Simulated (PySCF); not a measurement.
Gas-phase reaction: 2 GaH₃ + 4 NH₂ → 2 GaH₃.NH₃ + N₂H₂

Energies from PySCF (xtb for GFN2), thermal terms from the rigid-rotor harmonic-oscillator model, ideal gas at 1 bar. † marks an energy on the PBE0/def2-TZVP geometry and frequencies; other levels use their own. MP2 and CCSD(T) freeze the core. Open shells (unrestricted): NH₂ (multiplicity 2); the rest are closed-shell singlets. GFN2 has no spin-polarisation term. Ga: all electrons, no relativistic terms. Adducts (GaH₃.NH₃) have no counterpoise correction, and HF, PBE, BLYP, B3LYP and PBE0 lack dispersion. GaH₃, GaH₃.NH₃: computed as isolated molecules; such fragments, hydroxides, amides, oligomers or adducts are transient or little studied in the gas. MP2 isn't extrapolated to the basis-set limit; its ΔH°(298 K) is -869.1 kJ in def2-SVP and -854.5 kJ in def2-TZVPP. CCSD(T) isn't extrapolated to the basis-set limit; its ΔH°(298 K) is -819.4 kJ in def2-SVP and -796.7 kJ in def2-TZVPP. The harmonic model lacks anharmonicity and excited electronic states, which grow with temperature; levels with a mode under 35 cm⁻¹ are left out. Soft modes under 120 cm⁻¹ make the harmonic entropy rough for GaH₃.NH₃.

```tsv
level	ΔE electronic, kJ	ΔH°(298 K), kJ	ΔS°(298 K), J/K	ΔG°(1400 K), kJ
CCSD(T)/def2-SVP†	-885	-819	-430	-220
CCSD(T)/def2-TZVPP†	-863	-797	-430	-197
GFN2-xTB	-1232	-1172	-426	-579
M06-2X/def2-TZVP†	-896	-830	-430	-231
MP2/def2-SVP†	-935	-869	-430	-270
MP2/def2-TZVPP†	-920	-855	-430	-255
PBE0/def2-QZVP†	-835	-769	-430	-170
PBE0/def2-SVP†	-902	-836	-430	-237
PBE0/def2-TZVP	-846	-780	-430	-181
LDA/def2-TZVP†	-1105	-1039	-430	-439
ωB97M-V/def2-TZVP†	-881	-816	-430	-216
```
ΔH° is lowest at GFN2-xTB and highest at PBE0/def2-QZVP†. No reference value is set beside these.
